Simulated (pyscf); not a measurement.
H₃C–CH(CH₃)–CH₂–GeH₃ → GeH₂ [singlet] + H₃C–CH(CH₃)–CH₃ (1,1-elimination; singlet surface; C–Ge, Ge–H broken, C–H formed). Single points on ωB97X-D3(BJ)/def2-SVP structures (PySCF, gas phase). Energies in kcal/mol from the reactant's lowest minimum found.

```csv
level,barrier,reaction energy
ωB97X-D3(BJ)/def2-TZVP,66.4,+38.5
PBE/def2-TZVP,53.2,+32.3
PBE0-D3(BJ)/def2-TZVP,59.4,+37.0
M06-2X/def2-TZVP,___,___
ωB97M-D3(BJ)/def2-TZVP,62.2,+32.1
HF/def2-TZVP,___,+26.6
```

**Question.** What belongs in the gaps?

**Answer.** 
- M06-2X/def2-TZVP, barrier: 62.5
- M06-2X/def2-TZVP, reaction energy: +33.9
- HF/def2-TZVP, barrier: 79.0

The functionals in the table span 13.3 kcal/mol in this barrier, from PBE to ωB97X-D3(BJ)/def2-TZVP. On the product side the descent ends in a complex, 5.8 kcal/mol under the separated species and 33.8 kcal/mol under the saddle at ωB97X-D3(BJ)/def2-TZVP. One saddle was located; it need not be the lowest between these sides. Elements up to Kr have no core potential and no relativistic terms here.
